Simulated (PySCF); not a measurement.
Gas-phase reaction: 3 SiH2ClNH2 + SiH4 → 3 H3SiNH2 + SiHCl3

Energies from PySCF, thermal terms from the rigid-rotor harmonic-oscillator model, ideal gas at 1 bar. † marks an energy on the PBE0/def2-TZVP geometry and frequencies; other levels use their own. MP2 and CCSD(T) freeze the core. 6-31G* has spherical d functions here. All species are closed-shell singlets. B3LYP is the form with VWN-RPA correlation. SiH2ClNH2, H3SiNH2: computed as isolated molecules; such fragments, hydroxides, amides, oligomers or adducts are transient or little studied in the gas. MP2 isn't extrapolated to the basis-set limit; its ΔH°(298 K) is 56.7 kJ in def2-SVP and 55.8 kJ in def2-TZVPP. CCSD(T) isn't extrapolated to the basis-set limit; its ΔH°(298 K) is 56.7 kJ in def2-SVP and 57.7 kJ in def2-TZVPP. The harmonic model lacks anharmonicity and excited electronic states, which grow with temperature; levels with a mode under 35 cm⁻¹ are left out. Internal rotation in SiH2ClNH2, H3SiNH2 is treated as a harmonic vibration of one conformer, which makes the entropy rough.

```
level              ΔE electronic, kJ  ΔH°(298 K), kJ  ΔS°(298 K), J/K  ΔG°(1200 K), kJ
-----------------  -----------------  --------------  ---------------  ---------------
B3LYP/6-31G*                      79              77               19               55
B3LYP/def2-TZVP†                  63              61               20               36
BLYP/def2-TZVP†                   63              61               20               36
CCSD(T)/def2-SVP†                 59              57               20               32
M06-2X/def2-TZVP†                 63              61               20               36
MP2/def2-SVP†                     59              57               20               32
MP2/def2-TZVPP†                   58              56               20               31
PBE/def2-TZVP†                    62              60               20               35
LDA/def2-TZVP†                    64              62               20               37
```
ΔH° is lowest at MP2/def2-TZVPP† and highest at B3LYP/6-31G*. No reference value is set beside these.
